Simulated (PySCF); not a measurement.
Gas-phase reaction: 4 SiH + 2 C3H8 → 3 (CH3)2Si + SiH2

Computed with PySCF and rigid-rotor harmonic-oscillator thermochemistry at 1 bar. † marks an energy on the PBE0/def2-TZVP geometry and frequencies; other levels use their own. 6-31G* has spherical d functions here. Open shells (unrestricted): SiH (multiplicity 2, electronic degeneracy 4); the rest are closed-shell singlets. Spin-orbit splitting is ignored; it lowers the true energy and changes the entropy of SiH. B3LYP is the form with VWN-RPA correlation. No R ln 2 is added for the mirror-image form of (CH3)2Si. (CH3)2Si: computed as isolated molecules; such fragments, hydroxides, amides, oligomers or adducts are transient or little studied in the gas. The harmonic model lacks anharmonicity and excited electronic states, which grow with temperature; levels with a mode under 35 cm⁻¹ are left out. Internal rotation in C3H8, (CH3)2Si is treated as a harmonic vibration of one conformer, which makes the entropy rough.

ΔH° and ΔS° at 298 K: B3LYP/6-31G* -476 kJ, -224 J/K; B3LYP/def2-TZVP† -525 kJ, -232 J/K; HF/6-31G* -299 kJ, -214 J/K; M06-2X/def2-TZVP† -585 kJ, -232 J/K; PBE/def2-SVP -533 kJ, -229 J/K.

Task: With the heat capacities included, give log10 K (1 bar) at 600, 1000, 1200, 1400, 2500 K from B3LYP/6-31G*, B3LYP/def2-TZVP†, HF/6-31G*, M06-2X/def2-TZVP†, PBE/def2-SVP.

Result: 
| T (K) | B3LYP/6-31G* | B3LYP/def2-TZVP† | HF/6-31G* | M06-2X/def2-TZVP† | PBE/def2-SVP |
|---|---|---|---|---|---|
| 600 | 30.1 | 33.9 | 15.1 | 39.1 | 34.8 |
| 1000 | 14.0 | 16.1 | 5.1 | 19.3 | 16.7 |
| 1200 | 10.0 | 11.8 | 2.7 | 14.4 | 12.3 |
| 1400 | 7.2 | 8.6 | 1.0 | 10.9 | 9.1 |
| 2500 | -0.1 | 0.6 | -3.3 | 1.9 | 1.0 |
